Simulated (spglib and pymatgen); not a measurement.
Space group Ibam (No. 72); a = 5.7254 Å, b = 11.4592 Å, c = 17.2367 Å, α = 90.00°, β = 90.00°, γ = 90.00°

| atom | site | symmetry | x | y | z |
|---|---|---|---|---|---|
| Sr | 16k | 1 | 0.2438 | 0.3761 | 0.1004 |
| Mn | 8j | ..m | 0.2454 | 0.1258 | 0.0000 |
| Cu | 8g | .2. | 0.0000 | 0.2546 | 0.2500 |
| Cu | 4a | 222 | 0.0000 | 0.0000 | 0.2500 |
| S | 16k | 1 | 0.2415 | 0.1273 | 0.1722 |
| O | 8j | ..m | 0.4932 | 0.2503 | 0.0000 |
| O | 4d | ..2/m | 0.0000 | 0.5000 | 0.0000 |
| O | 4c | ..2/m | 0.0000 | 0.0000 | 0.0000 |

### Question
Which lines does a powder of this crystal give with Fe Kα radiation (λ = 1.93735 Å)?

### Answer
Simulated powder pattern, Fe Kα, λ = 1.93735 Å (kinematic, ideal powder, no thermal factors, no anomalous dispersion; the 30 strongest lines at most, above 1 %, up to 2θ = 90°):

| 2θ (°) | d (Å) | I/Imax (%) | hkl |
|---|---|---|---|
| 19.47 | 5.730 | 2.9 | (020) |
| 21.80 | 5.122 | 3.8 | (110) |
| 23.43 | 4.771 | 4.1 | (022) |
| 25.42 | 4.403 | 6.2 | (112) |
| 28.45 | 3.943 | 11 | (121) |
| 34.03 | 3.310 | 4.9 | (123) |
| 34.17 | 3.297 | 3.4 | (114) |
| 39.41 | 2.873 | 3.4 | (006) |
| 39.53 | 2.865 | 11 | (040) |
| 39.56 | 2.863 | 11 | (200) |
| 41.75 | 2.719 | 15 | (042) |
| 41.78 | 2.717 | 15 | (202) |
| 43.31 | 2.625 | 100 | (125) |
| 47.91 | 2.386 | 31 | (044) |
| 47.94 | 2.384 | 31 | (204) |
| 53.43 | 2.155 | 7.5 | (008) |
| 54.83 | 2.104 | 10 | (127) |
| 57.16 | 2.025 | 54 | (240) |
| 68.04 | 1.731 | 8.1 | (129) |
| 71.64 | 1.655 | 3.2 | (246) |
| 74.32 | 1.604 | 20 | (165) |
| 74.36 | 1.603 | 20 | (325) |
| 81.97 | 1.477 | 9.5 | (0 4 10) |
| 81.99 | 1.477 | 9.5 | (2 0 10) |
| 82.06 | 1.476 | 8.2 | (248) |
| 83.18 | 1.459 | 3.2 | (167) |
| 83.22 | 1.459 | 3.1 | (327) |
| 84.81 | 1.436 | 4.2 | (0 0 12) |
| 85.10 | 1.432 | 8.8 | (080) |
| 85.18 | 1.431 | 8.7 | (400) |

Structure: Materials Project mp-555856, relaxed with DFT. Analysis: spglib and pymatgen, 0.01 Å.
